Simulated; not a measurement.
DFT, PBE, plane waves, the program's default PAW files: cubic fluorite HfO2, atoms displaced (Hf32O64), 96 atoms. Basis and mesh were picked for this test and aren't claimed converged.

```json
{
 "cell": "10.16, 10.16, 10.16 Å; 90, 90, 90°",
 "distance_to_the_nearest_atom": "2.09 to 2.20 Å",
 "task": "single point",
 "k mesh": "1×1×1",
 "hamiltonian.xc": "pbe",
 "kind_of_files": "paw",
 "scf.occupations.method": "fixed",
 "scf.convergence.dr2_threshold": "1e-09 eV",
 "output.forces": "true",
 "memory maximum (--max-ram)": "200GiB",
 "accuracy": "medium (default)",
 "basis.precision": "auto (default)",
 "basis.xc_grid": "2 (default)",
 "scf.eigensolver.kind": "auto (default)",
 "scf.mixing.algorithm": "auto (default)",
 "scf.mixing.preconditioner": "auto (default)",
 "scf.lower_state_search": "light (default)",
 "k-points after symmetry": "1",
 "bands_at_the_start": "730",
 "electrons": "1216",
 "plane waves at Γ": "20377",
 "cutoff (eV)": "420",
 "FFT grid": "72×72×72",
 "symmetry_operations": "1"
}
```

It runs on a single node (Arm Neoverse V2, 96 cores on 1 socket, no SMT, 1 L3 cache group).

Run on 16 threads, it takes 8.0 s from launch to exit:

```bash
OMP_NUM_THREADS=16 DFT_TIMINGS=1 dft run --backend cpu --threads 16 --max-ram 200GiB --events-out run.ndjson --runs-dir run.runs --progress --plain run.yaml
```

From its output:

```
precision: basis.precision auto
Crystal: 96 atoms, lattice volume = 1048.772 Å³
Basis set: ecut = 420 eV, 20377 PW (Γ), exchange–correlation on 144×144×144 points (8 copies of the dense FFT grid, shifted against one another)
Bands: 730, of which v1, the nominal top of the filled ones, is band 608 counted from 1 (607 counted from 0)
Symmetry: 1 space group operations
k-points: 1
Initial density: superposition of atomic densities (neutral atoms: chi_scale 0, normalization atom), corrected by the library's trained network
Initial wavefunctions: pseudopotential atomic-orbital guess
Eigensolver: davidson (1 slots, one band per worker (shared LLC: teams do not pay))
Memory: 3.87 GiB modelled of 181.82 GiB budget (scf loop, 2 %)
Memory: 1.14 GiB modelled of 181.82 GiB budget (cold-start seed, 1 %)
Memory: 2.05 GiB modelled of 181.82 GiB budget (energy derivatives, 1 %)
all-band conjugate gradients solve this SCF's bands
preconditioner: auto → Resta
...
── phase timings ───────────────────────
phase                  total
diag                  6.686s
potential             0.287s
density               0.276s
complement_search     0.196s
forces                0.171s
mixing                0.047s
xc_out                0.011s
paw_out               0.009s
energy                0.001s
energy_assemble       0.001s
fermi                 0.000s
hubbard               0.000s
efg                   0.000s
work_function         0.000s
charged_cell          0.000s
Σ                     7.685s
```

Wall times, medians of two to five repeats, each run alone on the node (launch to exit). Unless noted, each process is bound to its own block of adjacent cores. The build: release build for Arm (Neoverse V2), one process with threads; another build can shift the numbers. Scratch files lie in a memory file system.

What holds this run back, and which change relieves it on the same cores with the result kept within 1.0 meV/atom in energy, 10 meV/Å in forces (largest component)?

The largest part is band solves (diag), 84 % of the time. The iterations made 16186 applications of H to a band, on 1 k-point in 1 slot. One change that relieves it (others may too): going from scf.convergence.dr2_threshold = 1e-09 eV to scf.convergence.dr2_threshold = 0.001 eV, the fastest of the measured ones that keep the result: 8.0 s to 5.0 s (1.6× as fast). The largest move is in band solves (diag): 6.7 s to 3.9 s. The band solves carry the change: the iterations make 16186 against 8618 applications of H to a band, at 0.41 against 0.46 ms of diag time each. As resolved by the program: residual threshold (eV) 1e-09 against 0.001. SCF iterations go from 12 to 6; applications of H to a band go from 16318 to 8750. These two results differ by: energy under 0.001 meV/atom, forces (largest component) 0.89 meV/Å. Others tried: scf.convergence.dr2_threshold = 1e-06 (default) (6.0 s); scf.convergence.dr2_threshold = 1e-05 eV (6.1 s); scf.convergence.dr2_threshold = 1e-11 eV (9.8 s). 2 planned settings were not run, for want of time.

Keys are those of the program.
